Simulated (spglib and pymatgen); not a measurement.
The cell below is in an arbitrary setting: basis, origin, orientation and order of atoms are not standard.

```
Hg4AsI5
1.0
   -7.05730    -3.77985    -3.66175
   -0.22525    -6.00807     6.43067
  -19.11161    14.48151     0.92551
As Hg I
4 16 20
Cartesian
-13.91538   4.60650   0.94192
-17.54437  -0.29972   2.31537
 -5.90347  -4.70930   1.06618
 -2.24992   0.17241  -0.32930
-15.41763   0.29835   1.00771
 -8.03021  -5.30736   2.37383
-14.06896   3.99006  -1.54499
-21.55792  12.12964   0.17185
 -4.52697  -4.49995   5.33045
-16.04166   4.01480   2.25067
-22.93852   8.46978   2.75320
-19.46050   9.23755   5.71813
-17.19030   6.29151  -1.61898
-13.71898   7.13078   1.36629
-10.67810   0.95732   5.54944
-11.86358   3.27079   1.71284
 -9.15363  -2.99100  -1.50414
-12.56364   4.78256   5.21561
-25.14391   9.18905  -0.50464
 -5.71245  -2.18648   1.49386
-17.15683   7.10114   0.95235
-24.27244   5.93911   0.64268
-14.70002   6.29988   4.58159
-13.16781   0.81452  -0.40134
 -2.39636  -2.86269   2.90207
-13.99419   1.63353   4.14123
 -9.62960   1.88463   2.30976
-21.66619   9.47649  -0.34063
-20.66802   6.00408  -1.78298
 -5.81238  -1.74858  -2.14414
-20.80214   6.95247   3.38722
-10.05479   0.18453  -2.64779
-17.41021   2.74764  -0.90498
 -6.76094  -3.11380   4.73353
-18.12008  12.15927   0.58578
-10.75733  -1.68558   5.01958
-14.23010  -2.69649   2.27725
 -5.63321   0.45641   2.02372
 -9.21775  -2.31253   1.10430
-18.28701   3.53339   3.66437
```

**Question.** Determine the space group and list the independent atoms.

**Answer.** Orthorhombic, point group mmm, Pearson symbol oS80; the primitive cell holds 40 atoms. Sites, in one of the equivalent choices of origin:

Space group Cmce (No. 64); a = 12.3895 Å, b = 12.5102 Å, c = 20.5506 Å, α = 90.00°, β = 90.00°, γ = 90.00°

```tsv
atom	site	symmetry	x	y	z
Hg	16g	1	0.1614	0.1043	0.1722
Hg	8f	m..	0.0000	0.4469	0.1707
Hg	8f	m..	0.0000	0.2655	0.3291
As	8f	m..	0.0000	0.1060	0.2505
I	8f	m..	0.0000	0.4274	0.4163
I	8f	m..	0.0000	0.2873	0.0825
I	16g	1	0.3202	0.1110	0.0826
I	8e	.2.	0.2500	0.3598	0.2500
```

The structure is the DFT-relaxed one (GGA, GGA+U or r2SCAN) of Materials Project entry mp-567798. By spglib and pymatgen, symprec 0.01 Å.
